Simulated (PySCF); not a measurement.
Gas-phase reaction: SiHF + 2 F → SiHF3

Energies from PySCF, thermal terms from the rigid-rotor harmonic-oscillator model, ideal gas at 1 bar. † marks an energy on the PBE0/def2-TZVP geometry and frequencies. MP2 and CCSD(T) freeze the core. Open shells (unrestricted): F (multiplicity 2); the rest are closed-shell singlets. Spin-orbit splitting is ignored; it lowers the true energy and changes the entropy of F. SiHF: computed as isolated molecules; such fragments, hydroxides, amides, oligomers or adducts are transient or little studied in the gas. MP2 isn't extrapolated to the basis-set limit. CCSD(T) isn't extrapolated to the basis-set limit.

r2SCAN/def2-TZVP† gives ΔH°(298 K) = -1206 kJ.

**Question.** What do MP2/def2-TZVPP†, CCSD(T)/def2-TZVPP†, ωB97M-V/def2-TZVP† give?

**Answer.** MP2/def2-TZVPP†: -1249 kJ; CCSD(T)/def2-TZVPP†: -1172 kJ; ωB97M-V/def2-TZVP†: -1180 kJ. For scale, ΔH°(298 K) is -1206 kJ at this level, -1180 kJ at ωB97M-V/def2-TZVP†, and runs from -1361 to -916 kJ over the 20 levels computed.
